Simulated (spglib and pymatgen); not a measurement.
## NdSb2Pd structure problem

Space group P4/nmm, origin choice 1 (No. 129); a = b = 4.4957 Å, c = 9.8834 Å, α = β = γ = 90.00°

```json
[
 {"atom": "Nd", "site": "2c", "symmetry": "4mm", "x": "0.5000", "y": "0.0000", "z": "0.2492"},
 {"atom": "Sb", "site": "2c", "symmetry": "4mm", "x": "0.0000", "y": "0.5000", "z": "0.1487"},
 {"atom": "Sb", "site": "2b", "symmetry": "-4m2", "x": "0.5000", "y": "0.5000", "z": "0.5000"},
 {"atom": "Pd", "site": "2a", "symmetry": "-4m2", "x": "0.0000", "y": "0.0000", "z": "0.0000"}
]
```

**Question.** Which lines does a powder of this crystal give with Cu Kα radiation (λ = 1.54184 Å)?

**Answer.** Simulated powder pattern, Cu Kα, λ = 1.54184 Å (kinematic, ideal powder, no thermal factors, no anomalous dispersion; the 30 strongest lines at most, above 1 %, up to 2θ = 90°):

```json
[
 {"2θ (°)": "8.95", "I/Imax (%)": "12", "hkl": "(001)"},
 {"2θ (°)": "17.95", "I/Imax (%)": "2.1", "hkl": "(002)"},
 {"2θ (°)": "21.72", "I/Imax (%)": "3.6", "hkl": "(101)"},
 {"2θ (°)": "26.81", "I/Imax (%)": "14", "hkl": "(102)"},
 {"2θ (°)": "27.07", "I/Imax (%)": "4.2", "hkl": "(003)"},
 {"2θ (°)": "29.52", "I/Imax (%)": "5.7", "hkl": "(111)"},
 {"2θ (°)": "33.52", "I/Imax (%)": "100", "hkl": "(112)"},
 {"2θ (°)": "33.73", "I/Imax (%)": "20", "hkl": "(103)"},
 {"2θ (°)": "36.36", "I/Imax (%)": "9.0", "hkl": "(004)"},
 {"2θ (°)": "39.39", "I/Imax (%)": "4.2", "hkl": "(113)"},
 {"2θ (°)": "40.11", "I/Imax (%)": "44", "hkl": "(200)"},
 {"2θ (°)": "46.55", "I/Imax (%)": "8.1", "hkl": "(114)"},
 {"2θ (°)": "48.91", "I/Imax (%)": "5.3", "hkl": "(212)"},
 {"2θ (°)": "49.06", "I/Imax (%)": "3.3", "hkl": "(203)"},
 {"2θ (°)": "50.43", "I/Imax (%)": "13", "hkl": "(105)"},
 {"2θ (°)": "53.39", "I/Imax (%)": "11", "hkl": "(213)"},
 {"2θ (°)": "55.25", "I/Imax (%)": "10", "hkl": "(204)"},
 {"2θ (°)": "58.03", "I/Imax (%)": "15", "hkl": "(220)"},
 {"2θ (°)": "63.62", "I/Imax (%)": "7.0", "hkl": "(116)"},
 {"2θ (°)": "66.31", "I/Imax (%)": "11", "hkl": "(215)"},
 {"2θ (°)": "68.70", "I/Imax (%)": "24", "hkl": "(312)"},
 {"2θ (°)": "68.83", "I/Imax (%)": "2.4", "hkl": "(303)"},
 {"2θ (°)": "69.82", "I/Imax (%)": "2.1", "hkl": "(107)"},
 {"2θ (°)": "70.44", "I/Imax (%)": "4.9", "hkl": "(224)"},
 {"2θ (°)": "77.22", "I/Imax (%)": "2.2", "hkl": "(008)"},
 {"2θ (°)": "77.45", "I/Imax (%)": "3.4", "hkl": "(314)"},
 {"2θ (°)": "80.42", "I/Imax (%)": "3.3", "hkl": "(305)"},
 {"2θ (°)": "82.76", "I/Imax (%)": "3.0", "hkl": "(323)"},
 {"2θ (°)": "83.70", "I/Imax (%)": "2.6", "hkl": "(217)"},
 {"2θ (°)": "86.62", "I/Imax (%)": "4.8", "hkl": "(400)"}
]
```

The structure is the DFT-relaxed one (GGA, GGA+U or r2SCAN) of Materials Project entry mp-21122. Worked out with spglib and pymatgen to 0.01 Å.
